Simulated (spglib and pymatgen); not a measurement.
**ZrAlIr structure problem**

The cell below is in an arbitrary setting: basis, origin, orientation and order of atoms are not standard.

```yaml
crystal:
  lattice:
    - [0.00000, -2.69654, 4.61915]
    - [8.29007, -2.69654, 4.61915]
    - [8.29007, 2.69654, 4.61915]
  atoms:
    - { symbol: Al, position: [0.28742, 0.94169, 0.87728] }
    - { symbol: Al, position: [0.72688, 0.33661, 0.22764] }
    - { symbol: Al, position: [0.79686, 0.43225, 0.87728] }
    - { symbol: Al, position: [0.72688, 0.85259, 0.71166] }
    - { symbol: Ir, position: [0.21426, 0.85091, 0.71334] }
    - { symbol: Ir, position: [0.88486, 0.01186, 0.05239] }
    - { symbol: Ir, position: [0.88486, 0.51936, 0.54489] }
    - { symbol: Ir, position: [0.38570, 0.01519, 0.04906] }
    - { symbol: Zr, position: [0.01439, 0.55494, 0.21750] }
    - { symbol: Zr, position: [0.21626, 0.68866, 0.55309] }
    - { symbol: Zr, position: [0.43077, 0.13856, 0.21750] }
    - { symbol: Zr, position: [0.57126, 0.33366, 0.55309] }
```

**Question.** What is the symmetry of this crystal? Give space group, standard cell and sites.

**Answer.** Orthorhombic, point group mm2, Pearson symbol oS24; the primitive cell holds 12 atoms. Sites, in one of the equivalent choices of origin:

Space group Amm2 (No. 38); a = 8.290 Å, b = 5.393 Å, c = 9.238 Å, α = 90.00°, β = 90.00°, γ = 90.00°

```csv
atom,site,symmetry,x,y,z
Zr,4c,.m.,0.2082,0.0000,0.3346
Zr,4c,.m.,0.3225,0.0000,0.6702
Al,4c,.m.,0.2547,0.0000,0.9944
Al,4d,m..,0.0000,0.2580,0.0868
Ir,2a,mm2,0.0000,0.0000,0.8305
Ir,4e,m..,0.5000,0.2463,0.4158
Ir,2b,mm2,0.5000,0.5000,0.6662
```

The structure is the DFT-relaxed one (GGA, GGA+U or r2SCAN) of Materials Project entry mp-1215327. Worked out with spglib and pymatgen to 0.01 Å.
